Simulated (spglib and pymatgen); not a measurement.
```cif
data_Au4Sb8
_chemical_formula_sum 'Sb8 Au4'
_space_group_name_H-M_alt 'Pa-3'
_space_group_IT_number 205
_space_group_name_Hall '-P 2ac 2ab 3'
_cell_length_a 6.73569
_cell_length_b 6.73569
_cell_length_c 6.73569
_cell_angle_alpha 90.000
_cell_angle_beta 90.000
_cell_angle_gamma 90.000
loop_
_atom_site_label
_atom_site_type_symbol
_atom_site_symmetry_multiplicity
_atom_site_Wyckoff_symbol
_atom_site_fract_x
_atom_site_fract_y
_atom_site_fract_z
_atom_site_occupancy
Sb1 Sb 8 c 0.37644 0.37644 0.37644 1
Au1 Au 4 a 0.00000 0.00000 0.00000 1
```

### Question
List the strongest reflections for Cu Kα radiation (λ = 1.54184 Å).

### Answer
Simulated powder pattern, Cu Kα, λ = 1.54184 Å (kinematic, ideal powder, no thermal factors, no anomalous dispersion; the 30 strongest lines at most, above 1 %, up to 2θ = 90°):

```
2θ (°)  d (Å)  I/Imax (%)          hkl
------  -----  ----------  -----------
22.87   3.889          28        (111)
26.47   3.368          51        (200)
29.66   3.012          55        (210)
32.56   2.750          43        (211)
37.78   2.381          39        (220)
44.62   2.031         100        (311)
46.72   1.944          14        (222)
48.74   1.868          15        (302)
50.71   1.800          25  (321)+(312)
59.85   1.545         7.5        (331)
61.57   1.506          18  (420)+(402)
63.27   1.470          12        (421)
64.94   1.436         5.7        (332)
68.21   1.375          14        (422)
72.98   1.296          32  (511)+(333)
76.10   1.251          11  (423)+(502)
77.64   1.230         6.9  (512)+(521)
80.70   1.191          21        (440)
85.24   1.139         5.5  (531)+(513)
86.74   1.123        10.0  (442)+(600)
88.24   1.107         2.5        (610)
89.75   1.093         7.4  (532)+(611)
```

Structure: Materials Project mp-738, relaxed with DFT. Worked out with spglib and pymatgen to 0.01 Å.
